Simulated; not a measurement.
Consider VO2 (1T sheet).

The cell holds 3 atoms: 1 V and 2 O. Its edges and angles: a = 2.785 Å, b = 2.785 Å, c = 28.557 Å, α = 90.0°, β = 90.0°, γ = 120.0°. Vacuum lies along c.

```xyz
3
Lattice="1.9692 -1.9692 0.0000 -1.9692 0.0000 -1.9692 16.4876 16.4876 -16.4876" Properties=species:S:1:pos:R:3
V     5.3055    5.3055   -5.3055
O     5.2369    5.2369   -7.2061
O     5.3740    3.4048   -5.3740
```

The structure was relaxed with LDA. The structure was generated from a model, not taken from a measurement. The runs that relaxed it are not among those shown. The program's search for lower electronic states was switched off, so nothing shows that the state found is the lowest. PAW set soft_2, made with PBE.

A constrained-RPA run (non-magnetic LDA; V t2g, bands v1 to c2, 6×6×1 mesh, medium accuracy) builds 3 functions on bands 1.8 eV wide, with 1.0 electrons in the window. The bare on-site interaction is 16.2 eV and the bare J 0.56 eV.

Question: What U and J survive the screening?

On the V t2g shell, U = 4.23 eV (26 % of the bare value), U′ = 3.38 eV, J = 0.41 eV.

The parent state is non-magnetic and the interaction static (zero frequency); U depends on the window and the orbitals, so it belongs to this model alone.

Run time: 19 s on 8 threads of Arm Neoverse V2, shared host (SCF and constrained RPA, LDA, VO2, 3 atoms, k-mesh 9×9×1, cutoff 420 eV, screening k-mesh 6×6×1).

[Paths, hosts, dates, memory and timing lines, banners, echoed tables and standing remarks are left out of the program output.]

[Logs are printed without paths, hosts, clocks, repeated set-up lines and the standing remarks that a program may print on its own settings, such as how far it seeks lower states.]

[Runs of the session that timed out or met a known fault of the program may be left out.]

[Hosts, paths, dates, database ids (printed as entryN), source tags and the programs' standing remarks are cut or masked in the printed files.]
